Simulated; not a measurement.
DFT, PBE, plane waves, the program's default PAW files, spin-polarised: Ni(111) slab of 8 layers, 1x1, S adatom, atoms displaced (Ni8S), unrelaxed, 9 atoms, spin-polarised from a ferromagnetic start (1 μB on Ni). Basis and mesh were picked for this test and aren't claimed converged.

cell: 2.49, 2.49, 25.84 Å; 90, 90, 60°
distance to the nearest atom: 1.96 to 2.47 Å
task: single point
k mesh: 10×10×1
hamiltonian.xc: pbe
kind of files: paw
scf.occupations.method: gaussian
scf.occupations.width: 0.2 eV
output.forces: true
magnetization.spin_polarized: true
binding of workers (--pin): off
k-point pools (--kpoint-pools): 1
memory maximum (--max-ram): 8GiB
accuracy: medium (default)
basis.precision: auto (default)
basis.xc_grid: 2 (default)
scf.eigensolver.kind: auto (default)
scf.convergence.dr2_threshold: 1e-07 (default)
scf.lower_state_search: light (default)
k-points after symmetry (for each spin): 52
bands at the start: 95
electrons: 150
plane waves at Γ: 2601
cutoff (eV): 420
FFT grid: 18×18×180
symmetry operations: 1

Settings of this run: scf.mixing.algorithm = auto, scf.mixing.preconditioner = kerker_dos; 4 threads.

```
iteration  dr2 (eV)     Hψ
---------  --------  -----
1            4.12e1  44809
2            3.96e1  15054
3            4.28e1  10496
4            2.95e1  13155
5            1.77e1  15722
6            3.64e0  14153
7            1.60e0  13069
8            3.26e0  14069
9           9.62e-1  12521
10          6.61e-1  13416
11           1.13e0  12619
12           1.02e0  10104
13          3.56e-1  10155
14          4.73e-1  14546
…                 …      …
38          2.22e-4  10316
39          2.14e-4  11096
40          1.55e-4  10193
41          1.27e-4  13119
42          1.08e-4  12894
43          9.22e-5  13324
44          7.29e-5  12347
45          9.35e-5  10193
…                 …      …
67          3.66e-7  12953
68          3.77e-7  24031
69          2.02e-7  62483
70          1.69e-7  27823
71          8.05e-7  26177
72          2.12e-7  24752
73         8.66e-10  24261
74         7.04e-10  20866
```

It converged after 74 SCF iterations.

**Question.** Which change of one setting makes this cycle converge in far fewer steps?

**Answer.** Several could match; the one computed here: scf.mixing.preconditioner = auto (default) (16 SCF iterations) or scf.mixing.preconditioner = ldos (16 SCF iterations), all else kept. The other changes of this size gave: scf.mixing.preconditioner = local_kerker (31); scf.mixing.preconditioner = none (44); scf.mixing.preconditioner = kerker (63). In that run the program took: scf.mixing.algorithm MSR1, scf.mixing.preconditioner LDOS, scf.eigensolver.kind band_cg, --slots 4. The first change moves the result by: energy under 0.001 meV/atom, forces (largest component) 0.034 meV/Å, magnetization under 0.001 μB/atom, absolute magnetization under 0.001 μB/atom. Counts are of single runs.

Keys are those of the program.
